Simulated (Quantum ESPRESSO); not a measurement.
```xyz
16
Lattice="3.9311 0.0000 0.0000 0.0000 6.2814 0.0000 0.0000 0.0000 6.8945" Properties=species:S:1:pos:R:3 pbc="T T T"
Ba     0.0000     4.0673     5.1916
Ba     0.0000     2.2141     1.7444
H      1.9656     1.9008     4.2091
H      1.9656     4.3806     0.7619
H      1.9656     6.1915     4.0244
H      1.9656     0.0898     0.5771
H      0.7887     0.7843     5.5838
H      3.1424     5.4971     2.1365
H      3.1424     0.7843     5.5838
H      0.7887     5.4971     2.1365
O      0.0000     1.2810     5.9614
O      0.0000     5.0003     2.5141
O      1.9656     3.5546     0.2523
O      1.9656     2.7267     3.6995
O      1.9656     6.1083     4.9891
O      1.9656     0.1731     1.5419
```
The cell comes from the Materials Project (a computed structure). It is BaH4O3 in Pmc2₁; whether this form has been observed was not checked. Stability against distortions was not tested. Forces on the atoms reach 0.35 eV/Å at this level.

A lattice sum over point charges, one formal value an element (Ba +2, H +1, O -2), with no Sternheimer factor, costs far less than a self-consistent run. Taken along the main axis of each site's self-consistent tensor, it gives:

| site | V along that axis, point charges (a.u.) |
|---|---|
| Ba (atoms 1, 2) | 0.015 |
| H1 (atoms 3, 4) | -0.653 |
| H2 (atoms 5, 6) | -0.655 |
| H3 (atoms 7, 8, 9, 10) | -0.648 |
| O2 (atoms 13, 14) | 0.293 |
| O3 (atoms 15, 16) | 0.282 |

Problem. How do the values of a PBE PAW density (pw.x of a modified build of Quantum ESPRESSO, JTH datasets) with the all-electron reconstruction of Petrilli and co-workers compare?

Solution. 
```
site  Vzz, PAW (a.u.)  PAW over point charges
----  ---------------  ----------------------
Ba              0.908                      59
H1              0.445                    -0.7
H2              0.456                    -0.7
H3              0.264                    -0.4
O2              1.271                     4.3
O3              1.316                     4.7
```
Along that axis the sign differs on H1, H2, H3.  Cores are frozen. Against all-electron runs on small test molecules, this scheme's |Vzz| missed by −3 to +1 % on H, −2 to +6 % on O. Ba had no test against all-electron runs. Spin–orbit coupling is left out, a limit on Ba.
